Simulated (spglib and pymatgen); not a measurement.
The cell below is in an arbitrary setting: basis, origin, orientation and order of atoms are not standard.

```
CELL_PARAMETERS angstrom
      4.55861     0.00000     0.00000
      2.27930    -3.94787    -7.33908
     -2.27930     3.94787    -7.33908
ATOMIC_POSITIONS crystal
  Cu 0.81064 0.24930 0.97498
  Cu 0.81064 0.74930 0.47498
  Cu 0.47730 0.83263 0.89165
  Cu 0.47730 0.33263 0.39165
  Ho 0.14397 0.83193 0.22429
  Ho 0.14397 0.33193 0.72429
  Ho 0.14397 0.58193 0.97429
  Ho 0.14397 0.08193 0.47429
  Pb 0.47730 0.63337 0.69239
  Pb 0.81064 0.05004 0.77572
  Pb 0.81064 0.55004 0.27572
  Pb 0.47730 0.13337 0.19239
```

Task: Reduce this cell to its standard setting and name the space group.

Result: Hexagonal, point group 6mm, Pearson symbol hP6; the primitive cell holds 6 atoms. Sites, in one of the equivalent choices of origin:

Space group P6₃mc (No. 186); a = b = 4.5586 Å, c = 7.3391 Å, α = β = 90.00°, γ = 120.00°

```tsv
atom	site	symmetry	x	y	z
Ho	2a	3m.	0.0000	0.0000	0.4840
Cu	2b	3m.	0.6667	0.3333	0.3160
Pb	2b	3m.	0.3333	0.6667	0.2145
```

Coordinates from mp-16750 of the Materials Project (computed, not measured). Analysis: spglib and pymatgen, 0.01 Å.
